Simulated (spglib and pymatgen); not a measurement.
Input:

```cif
data_H12I8MgO6
_chemical_formula_sum 'Mg1 H12 I8 O6'
_space_group_name_H-M_alt 'P 1'
_space_group_IT_number 1
_cell_length_a 7.73119
_cell_length_b 9.12699
_cell_length_c 9.68412
_cell_angle_alpha 63.856
_cell_angle_beta 67.627
_cell_angle_gamma 77.028
loop_
_space_group_symop_operation_xyz
  'x, y, z'
loop_
_atom_site_label
_atom_site_type_symbol
_atom_site_fract_x
_atom_site_fract_y
_atom_site_fract_z
_atom_site_occupancy
Mg1 Mg 0.00000 0.00000 0.00000 1
H1 H 0.90270 0.69170 0.23050 1
H2 H 0.09730 0.30830 0.76950 1
H3 H 0.78910 0.81270 0.31580 1
H4 H 0.21090 0.18730 0.68420 1
H5 H 0.14270 0.76630 0.86880 1
H6 H 0.85730 0.23370 0.13120 1
H7 H 0.28860 0.76680 0.94750 1
H8 H 0.71140 0.23320 0.05250 1
H9 H 0.28380 0.10090 0.03980 1
H10 H 0.71620 0.89910 0.96020 1
H11 H 0.20350 0.94910 0.20340 1
H12 H 0.79650 0.05090 0.79660 1
I1 I 0.03390 0.35690 0.26040 1
I2 I 0.96610 0.64310 0.73960 1
I3 I 0.73930 0.36430 0.56870 1
I4 I 0.26070 0.63570 0.43130 1
I5 I 0.46500 0.37810 0.87130 1
I6 I 0.53500 0.62190 0.12870 1
I7 I 0.63700 0.89410 0.57020 1
I8 I 0.36300 0.10590 0.42980 1
O1 O 0.87020 0.80740 0.21130 1
O2 O 0.12980 0.19260 0.78870 1
O3 O 0.17550 0.82390 0.91940 1
O4 O 0.82450 0.17610 0.08060 1
O5 O 0.19170 0.01710 0.09600 1
O6 O 0.80830 0.98290 0.90400 1
```

Q: What is the symmetry of this crystal? Give space group, standard cell and sites.

A: Triclinic, point group -1, Pearson symbol aP27; the primitive cell holds 27 atoms. Sites, in one of the equivalent choices of origin:

Space group P-1 (No. 2); a = 7.731 Å, b = 9.127 Å, c = 9.684 Å, α = 63.86°, β = 67.63°, γ = 77.03°

```
atom  site  symmetry       x       y       z
----  ----  --------  ------  ------  ------
Mg      1a        -1  0.0000  0.0000  0.0000
H       2i         1  0.0973  0.3083  0.7695
H       2i         1  0.2109  0.1873  0.6842
H       2i         1  0.8573  0.2337  0.1312
H       2i         1  0.7114  0.2332  0.0525
H       2i         1  0.2838  0.1009  0.0398
H       2i         1  0.2035  0.9491  0.2034
I       2i         1  0.0339  0.3569  0.2604
I       2i         1  0.2607  0.6357  0.4313
I       2i         1  0.5350  0.6219  0.1287
I       2i         1  0.3630  0.1059  0.4298
O       2i         1  0.1298  0.1926  0.7887
O       2i         1  0.8245  0.1761  0.0806
O       2i         1  0.1917  0.0171  0.0960
```

The structure is the DFT-relaxed one (GGA, GGA+U or r2SCAN) of Materials Project entry mp-707735. By spglib and pymatgen, symprec 0.01 Å.
